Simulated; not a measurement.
Worked example: self-consistent single point of K2SrCl4 (R-3m, 7 atoms in the cell) in the unnamed code.

Method: PBE0, default PAW files made with PBE (plane waves; the unnamed code).

```
K2SrCl4
1.0
    2.69419     1.55549     9.07883
   -2.69419     1.55549     9.07883
    0.00000    -3.11098     9.07883
K Sr Cl
2 1 4
Direct
  0.77013   0.77013   0.77013
  0.22987   0.22987   0.22987
  0.00000   0.00000   0.00000
  0.89034   0.89034   0.89034
  0.10966   0.10966   0.10966
  0.64039   0.64039   0.64039
  0.35961   0.35961   0.35961
```

Reference input (self-consistent single point, DFT, PBE0, plane waves, default PAW files made with PBE): basis.ecutwfc = 30.9 Ry; kpoints.mp_grid.grid = 3 3 3; hamiltonian.xc = pbe0; hamiltonian.pseudopotentials = {kind: paw} (the program's default PAW files); scf.occupations.method = gaussian; scf.occupations.width = 0.0037 Ry. This run's input differs from it in these lines:

Input for the unnamed code:
```diff
@@ -14,3 +14,3 @@
 basis:
-  ecutwfc: 30.9 Ry
+  ecutwfc: 24.6 Ry
 kpoints:
```

Output, abridged:

```
   [... inner SCF lines left out ...]
SCF 1 stopped early in 3 iterations: F = -10952.703957 eV  dr2 = 2.80e-5
Functional: x = 0.75 pbe(κ = 0.804, μ = 0.2195149727645171) + 0.25 exact, c = pbe(β = 0.06672455060314922)
Exchange kernel: α = 0.2500, full range, Wigner–Seitz truncation, v(0) = 11143.1158 eV·Å³, q-mesh 3×3×3, nearest image of the exchange supercell L = 16.17 Å, …
SCF 2 stopped early in 6 iterations: F = -10961.331076 eV  dr2 = 4.68e-7
hybrid outer 1: dexx = +1.224e-2 eV, tail = 1.93e-5 eV
Exchange kernel: α = 0.2500, full range, Wigner–Seitz truncation, v(0) = 11143.1158 eV·Å³, q-mesh 3×3×3, nearest image of the exchange supercell L = 16.17 Å, …
SCF 3 converged in 4 iterations: F = -10961.331118 eV  dr2 = 1.13e-9
hybrid outer 2: dexx = +3.835e-7 eV, tail = 1.13e-8 eV, Δε = 1.56e-3 eV (about 3.78e-5 eV left of the loop's levels), ΔF = 2.01e-3 eV/Å (tail 2.93e-4)
hybrid SCF converged: 2 outer / 10 inner (+3 warm-up), last move |dexx| = 3.84e-7 eV, tail = 1.13e-8 eV
Stability not checked (fock_operator)
Free energy (F): -10961.331118 eV
Frozen-core exchange: fock
Internal energy: -10961.331118 eV  (E = F + TS)
E sigma→0 (E₀):  -10961.331118 eV
Fermi energy:    3.379360 eV
--- Forces (eV/Å), atoms counted from 1 ---
  atom   1  K     -0.00000000    -0.00000000     0.02984247
  atom   2  K      0.00000000     0.00000000    -0.02984247
  atom   3  Sr    -0.00000000    -0.00000000    -0.00000000
  atom   4  Cl     0.00000000    -0.00000000     0.10700436
   [... lines left out ...]
  atom   7  Cl    -0.00000000     0.00000000    -0.04312953
--- Stress (GPa, compression-positive) ---
       -1.262664       0.000000      -0.000000
        0.000000      -1.262664      -0.000000
       -0.000000      -0.000000      -1.234768
  P = ⅓ Tr σ = -1.2534 GPa (-12.534 kbar)
  The stress holds the Pulay correction. Without it, at fixed plane waves, as pw.x and ABINIT print it: P = -1.3243 GPa
```

The run converged, with 13 iterations in all over 3 SCF loops. Against the reference run the free energy goes up by 1.2 meV/atom, the pressure stays at -1.25 GPa, the largest force stays at 0.107 eV/Å and the gap on the mesh stays at 6.665 eV.

The starting cell comes from a database of computed structures (which also holds hypothetical and non-ambient phases and stackings), without a prior relaxation at this level. Its lattice was rescaled by a random factor within 2.5 % of one. The unnamed code's pressure includes its estimate of the finite-basis (Pulay) stress. The cutoff lies below the one recommended for these files.

Cost on one core of a shared machine: roughly 60 s.
